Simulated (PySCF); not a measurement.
CH3Cl2NbS, SMILES [CH3][Nb](=[S])([Cl])[Cl], multiplicity 1.

The structure is a stationary point at PBE-D3(BJ)/def2-SVP. The spin state was assumed, not searched. The structure was generated by enumeration; whether it is a known compound was not checked. The def2 effective core potentials stand for the cores of Nb; spin–orbit coupling is left out.

Computed with PySCF with PBE-D3(BJ)/def2-SVP.

Frequencies are harmonic and unscaled.

```json
[
 {"mode": "1", "ν (cm⁻¹)": "95", "IR (km/mol)": "1.9", "moving atoms (share of kinetic energy)": "Cl 74 %, Nb 19 %"},
 {"mode": "2", "ν (cm⁻¹)": "123", "IR (km/mol)": "1.2", "moving atoms (share of kinetic energy)": "Cl 44 %, Nb 27 %, S 20 %"},
 {"mode": "3", "ν (cm⁻¹)": "130", "IR (km/mol)": "0.6", "moving atoms (share of kinetic energy)": "C 34 %, Cl 26 %, H 25 %, S 14 %"},
 {"mode": "4", "ν (cm⁻¹)": "139", "IR (km/mol)": "0.1", "moving atoms (share of kinetic energy)": "S 35 %, Cl 31 %, H 18 %, Nb 12 %"},
 {"mode": "5", "ν (cm⁻¹)": "157", "IR (km/mol)": "0.0", "moving atoms (share of kinetic energy)": "H 81 %"},
 {"mode": "6", "ν (cm⁻¹)": "171", "IR (km/mol)": "1.2", "moving atoms (share of kinetic energy)": "C 38 %, S 28 %, H 22 %"},
 {"mode": "7", "ν (cm⁻¹)": "383", "IR (km/mol)": "24.9", "moving atoms (share of kinetic energy)": "Cl 82 %, Nb 13 %"},
 {"mode": "8", "ν (cm⁻¹)": "413", "IR (km/mol)": "40.1", "moving atoms (share of kinetic energy)": "Cl 47 %, Nb 27 %, H 22 %"},
 {"mode": "9", "ν (cm⁻¹)": "493", "IR (km/mol)": "39.1", "moving atoms (share of kinetic energy)": "H 60 %, C 14 %, Nb 14 %, Cl 12 %"},
 {"mode": "10", "ν (cm⁻¹)": "531", "IR (km/mol)": "35.5", "moving atoms (share of kinetic energy)": "C 46 %, H 29 %, S 15 %, Nb 10 %"},
 {"mode": "11", "ν (cm⁻¹)": "543", "IR (km/mol)": "34.8", "moving atoms (share of kinetic energy)": "S 35 %, H 23 %, C 22 %, Nb 19 %"},
 {"mode": "12", "ν (cm⁻¹)": "599", "IR (km/mol)": "37.3", "moving atoms (share of kinetic energy)": "H 50 %, S 21 %, Nb 15 %, C 13 %"},
 {"mode": "13", "ν (cm⁻¹)": "1112", "IR (km/mol)": "6.8", "moving atoms (share of kinetic energy)": "H 78 %, C 22 %"},
 {"mode": "14", "ν (cm⁻¹)": "1325", "IR (km/mol)": "14.2", "moving atoms (share of kinetic energy)": "H 94 %"},
 {"mode": "15", "ν (cm⁻¹)": "1331", "IR (km/mol)": "13.9", "moving atoms (share of kinetic energy)": "H 95 %"},
 {"mode": "16", "ν (cm⁻¹)": "2943", "IR (km/mol)": "8.5", "moving atoms (share of kinetic energy)": "H 98 %"},
 {"mode": "17", "ν (cm⁻¹)": "3054", "IR (km/mol)": "1.8", "moving atoms (share of kinetic energy)": "H 91 %, C 9 %"},
 {"mode": "18", "ν (cm⁻¹)": "3065", "IR (km/mol)": "0.2", "moving atoms (share of kinetic energy)": "H 91 %, C 9 %"}
]
```
